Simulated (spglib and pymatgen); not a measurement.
Simulated powder pattern, Co Kα, λ = 1.79026 Å (kinematic, ideal powder, no thermal factors, no anomalous dispersion; the 14 strongest lines at most, above 1 %, up to 2θ = 90°):

| 2θ (°) | I/Imax (%) |
|---|---|
| 24.55 | 26 |
| 30.21 | 91 |
| 32.79 | 24 |
| 33.32 | 24 |
| 34.19 | 37 |
| 34.36 | 98 |
| 35.27 | 100 |
| 35.78 | 81 |
| 42.91 | 42 |
| 43.73 | 25 |
| 49.70 | 23 |
| 50.32 | 32 |
| 57.06 | 25 |
| 62.74 | 39 |

**Question.** To which candidate does the pattern belong?
(A) Ba2SiO4, Pnma (No. 62), a = 7.5594 Å, b = 5.8278 Å, c = 10.2839 Å, α = β = γ = 90.00°
(B) Ba(SiIr)2, P2₁/c (No. 14), a = 7.9304 Å, b = 6.7343 Å, c = 7.7555 Å, α = γ = 90.00°, β = 91.81°
(C) BaSi4O9, P-6c2 (No. 188), a = b = 6.5794 Å, c = 9.4700 Å, α = β = 90.00°, γ = 120.00°
(D) Li2Si2O5, Ccc2 (No. 37), a = 5.7908 Å, b = 14.6136 Å, c = 4.7695 Å, α = β = γ = 90.00°

**Answer.** A, Ba2SiO4, Pnma (No. 62), a = 7.5594 Å, b = 5.8278 Å, c = 10.2839 Å, α = β = γ = 90.00°

Other candidates: Ba(SiIr)2, DFT-relaxed, Materials Project mp-14561; Li2Si2O5, DFT-relaxed, Materials Project mp-4117; BaSi4O9, DFT-relaxed, Materials Project mp-9478.

Structure: Materials Project mp-17612, relaxed with DFT. By spglib and pymatgen, symprec 0.01 Å.
